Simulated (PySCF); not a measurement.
Gas-phase reaction: MoO2(OH)2 → MoO3 + H2O

Method: PySCF energies (xtb for GFN2) plus ideal-gas RRHO corrections (1 bar). † marks an energy on the PBE0/def2-TZVP geometry and frequencies; other levels use their own. MP2 freezes the core. All species are closed-shell singlets. B3LYP is the form with VWN-RPA correlation. Mo: scalar-relativistic def2 core potential, no spin-orbit coupling. MP2 isn't extrapolated to the basis-set limit. Strong static correlation: MoO3. Warning, point group unlike the PBE0 one: MoO2(OH)2 (GFN2-xTB).

```
level               ΔH°(298 K), kJ
------------------  --------------
B3LYP/def2-TZVP†               291
BLYP/def2-TZVP†                [?]
GFN2-xTB                       390
HF/def2-TZVP†                  [?]
MP2/def2-SVP†                  262
MP2/def2-TZVPP†                [?]
PBE/def2-SVP                   305
PBE0/def2-SVP†                 319
r2SCAN/def2-TZVP†              [?]
ωB97M-V/def2-TZVP†             311
ωB97X-V/def2-TZVP†             313
```

Some entries are withheld; supply them.


- BLYP/def2-TZVP†, ΔH°(298 K), kJ: 271
- HF/def2-TZVP†, ΔH°(298 K), kJ: 331
- MP2/def2-TZVPP†, ΔH°(298 K), kJ: 254
- r2SCAN/def2-TZVP†, ΔH°(298 K), kJ: 304
